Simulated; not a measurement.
System: CH₃Si (charge 0, doublet). SMILES: [CH]=[SiH2]
Coordinates optimised at B3LYP-D3(BJ)/def2-TZVP:
```xyz
5

C     -1.1588    -0.2310    -0.0465
Si     0.4752     0.0947     0.0191
H     -2.2080    -0.4401    -0.0887
H      1.4943    -0.9666     0.1040
H      1.0136     1.4665    -0.0033
```
Charge 0, spin multiplicity 2.

Property: vertical electron affinity to the singlet, in eV. Set-up: no spin-orbit coupling; 6-311+G** with 5d, 6d on Na to Ar; non-relativistic; six Cartesian d functions in 6-31G* and its kin unless marked 5d; UHF or UKS for open shells; each state is the SCF solution reached for its charge and spin; no dispersion term unless named. Ab initio and DFT rows: single points at B3LYP-D3(BJ) geometries. Sets without +, aug- or the D of def2-TZVPD hold no diffuse functions, which anions need.

```json
[
 {"level": "B3LYP/STO-3G", "program": "unnamed code", "vertical electron affinity to the singlet (eV)": "-5.03"},
 {"level": "B3LYP/3-21G", "program": "unnamed code", "vertical electron affinity to the singlet (eV)": "0.08"},
 {"level": "B3LYP/6-31G*", "program": "unnamed code", "vertical electron affinity to the singlet (eV)": "0.22"},
 {"level": "B3LYP/6-311+G**", "program": "unnamed code", "vertical electron affinity to the singlet (eV)": "0.84"},
 {"level": "B3LYP/def2-TZVPD", "program": "unnamed code", "vertical electron affinity to the singlet (eV)": "0.80"}
]
```

No value to compare with is used here. The 4 habitual levels span -5.03 (B3LYP/STO-3G) to 0.84 eV (B3LYP/6-311+G**); B3LYP/def2-TZVPD gives 0.80.

The sets are all those run for this method; runs whose electronic state is in doubt are left out.
